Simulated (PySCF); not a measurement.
Gas-phase reaction: 3 (CH3)3N + 2 C6H6 → 3 CH3NH2 + 6 C3H4 (propyne)

Computed with PySCF and rigid-rotor harmonic-oscillator thermochemistry at 1 bar. † marks an energy on the PBE0/def2-TZVP geometry and frequencies; other levels use their own. MP2 and CCSD(T) freeze the core. All species are closed-shell singlets. MP2 isn't extrapolated to the basis-set limit. CCSD(T) isn't extrapolated to the basis-set limit.

PBE/def2-SVP gives ΔH°(298 K) = 1154 kJ.

**Question.** What do HF/def2-TZVP†, MP2/def2-TZVPP†, CCSD(T)/def2-SVP† give?

**Answer.** HF/def2-TZVP†: 857 kJ; MP2/def2-TZVPP†: 1005 kJ; CCSD(T)/def2-SVP†: 1047 kJ. For scale, ΔH°(298 K) is 1154 kJ at this level, 1007 kJ at ωB97M-V/def2-TZVP†, and runs from 834 to 1292 kJ over the 18 levels computed († marks an energy on the PBE0/def2-TZVP geometry).
